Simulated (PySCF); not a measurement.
Gas-phase reaction: (CH3)2Si → H3SiCCH + H2

Energies from PySCF, thermal terms from the rigid-rotor harmonic-oscillator model, ideal gas at 1 bar. † marks an energy on the PBE0/def2-TZVP geometry and frequencies; other levels use their own. MP2 and CCSD(T) freeze the core. 6-31G* has spherical d functions here. All species are closed-shell singlets. B3LYP is the form with VWN-RPA correlation. No R ln 2 is added for the mirror-image form of (CH3)2Si. (CH3)2Si: computed as isolated molecules; such fragments, hydroxides, amides, oligomers or adducts are transient or little studied in the gas. MP2 isn't extrapolated to the basis-set limit; its ΔH°(298 K) is 82.3 kJ in def2-SVP and 77.5 kJ in def2-TZVPP. CCSD(T) isn't extrapolated to the basis-set limit; its ΔH°(298 K) is 93.4 kJ in def2-SVP and 89.8 kJ in def2-TZVPP. The harmonic model lacks anharmonicity and excited electronic states, which grow with temperature; levels with a mode under 35 cm⁻¹ are left out. Internal rotation in (CH3)2Si is treated as a harmonic vibration of one conformer, which makes the entropy rough.

| level | ΔE electronic, kJ | ΔH°(298 K), kJ | ΔS°(298 K), J/K | ΔG°(2500 K), kJ |
|---|---|---|---|---|
| B3LYP/6-31G* | 146 | 105 | 99 | -171 |
| CCSD(T)/def2-SVP† | 133 | 93 | 102 | -188 |
| M06-2X/def2-TZVP† | 140 | 101 | 102 | -180 |
| MP2/def2-SVP† | 122 | 82 | 102 | -199 |
| r2SCAN/def2-TZVP† | 136 | 97 | 102 | -184 |
ΔH° is lowest at MP2/def2-SVP† and highest at B3LYP/6-31G*. No reference value is set beside these.
